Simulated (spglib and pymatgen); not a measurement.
Simulated powder pattern, Cu Kα1, λ = 1.54056 Å (kinematic, ideal powder, no thermal factors, no anomalous dispersion; the 14 strongest lines at most, above 1 %, up to 2θ = 90°):

```
2θ (°)  I/Imax (%)
------  ----------
34.25           26
35.19           22
35.49           34
37.87           49
38.73          100
46.04           74
47.02           45
47.50           52
48.28           18
51.07           17
55.50           20
58.04           13
75.63           13
83.08           18
```

Q: Pick the candidate that matches the pattern.
A. LaNi9Ge4, I4/mcm (No. 140), a = b = 7.9915 Å, c = 11.8043 Å, α = β = γ = 90.00°
B. La5NiPb3, P6₃/mcm (No. 193), a = b = 9.6488 Å, c = 7.1951 Å, α = β = 90.00°, γ = 120.00°
C. La2InNi2, Pbam (No. 55), a = 7.5342 Å, b = 15.4026 Å, c = 3.8916 Å, α = β = γ = 90.00°
D. La12Ni6Pb, Im-3 (No. 204), a = b = c = 10.2460 Å, α = β = γ = 90.00°

A: A, LaNi9Ge4, I4/mcm (No. 140), a = b = 7.9915 Å, c = 11.8043 Å, α = β = γ = 90.00°

Other candidates: La12Ni6Pb, DFT-relaxed, Materials Project mp-1211984; La5NiPb3, DFT-relaxed, Materials Project mp-542804; La2InNi2, DFT-relaxed, Materials Project mp-1106017.

Structure: Materials Project mp-1194233, relaxed with DFT. (spglib and pymatgen; tolerance 0.01 Å.)
